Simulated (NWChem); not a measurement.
C3H3NOSi; SMILES C(C1[SiH2]OC=1)#N

```xyz
9

N      0.1346    -3.0065     0.0000
C      0.0157    -1.8503     0.0000
C     -0.0875    -0.4492     0.0000
C     -1.1781     0.3694     0.0000
O     -0.8078     1.6679     0.0000
Si     0.8658     1.1424     0.0000
H     -2.2512     0.1412     0.0000
H      1.5747     1.5740    -1.2303
H      1.5747     1.5740     1.2303
```
Atoms are numbered in this order, from 1.

Computed with NWChem. Geometry: optimised at PBE0/def2-SVP. Total energies of different functionals are on different scales.

```tsv
level	energy (Ha)	highest occupied level (eV)	orbital gap (eV)	dipole (D)
PBE/def2-TZVP	-535.2330	[?]	3.94	4.08
B3LYP/def2-TZVP	-535.6877	-7.28	5.56	4.04
BLYP/def2-TZVP	-535.6075	-6.20	3.91	4.05
PBE0/def2-TZVP	-535.2600	-7.51	6.01	4.06
LDA (Slater exchange, VWN5)/def2-TZVP	-532.4895	-6.58	3.91	4.14
```

Q: Some entries are withheld; supply them.

A: 
- PBE/def2-TZVP, highest occupied level (eV): -6.36
